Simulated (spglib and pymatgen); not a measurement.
## CoPO4 in Cc

Space group Cc (No. 9); a = 8.452 Å, b = 5.219 Å, c = 8.758 Å, α = 90.00°, β = 108.31°, γ = 90.00°

```tsv
atom	site	symmetry	x	y	z
Co	4a	1	0.0036	0.7101	0.2561
P	4a	1	0.1244	0.1995	0.1251
O	4a	1	0.0592	0.3790	0.2305
O	4a	1	0.4979	0.3066	0.4553
O	4a	1	0.1470	0.0681	0.7010
O	4a	1	0.2936	0.2869	0.1138
```

Generate every atomic position in the conventional cell.

24 atoms, in fractional coordinates:

| atom | x | y | z |
|---|---|---|---|
| Co | 0.0036 | 0.2899 | 0.7561 |
| Co | 0.0036 | 0.7101 | 0.2561 |
| Co | 0.5036 | 0.2101 | 0.2561 |
| Co | 0.5036 | 0.7899 | 0.7561 |
| P | 0.1244 | 0.1995 | 0.1250 |
| P | 0.1244 | 0.8005 | 0.6250 |
| P | 0.6244 | 0.3005 | 0.6250 |
| P | 0.6244 | 0.6995 | 0.1250 |
| O | 0.0592 | 0.3790 | 0.2305 |
| O | 0.0592 | 0.6210 | 0.7305 |
| O | 0.5592 | 0.1210 | 0.7305 |
| O | 0.5592 | 0.8790 | 0.2305 |
| O | 0.4979 | 0.3066 | 0.4553 |
| O | 0.4979 | 0.6934 | 0.9553 |
| O | 0.9979 | 0.1934 | 0.9553 |
| O | 0.9979 | 0.8066 | 0.4553 |
| O | 0.1470 | 0.0681 | 0.7010 |
| O | 0.1470 | 0.9319 | 0.2010 |
| O | 0.6470 | 0.4319 | 0.2010 |
| O | 0.6470 | 0.5681 | 0.7010 |
| O | 0.2936 | 0.2869 | 0.1138 |
| O | 0.2936 | 0.7131 | 0.6138 |
| O | 0.7936 | 0.2131 | 0.6138 |
| O | 0.7936 | 0.7869 | 0.1138 |

Coordinates from mp-849770 of the Materials Project (computed, not measured). (spglib and pymatgen; tolerance 0.01 Å.)
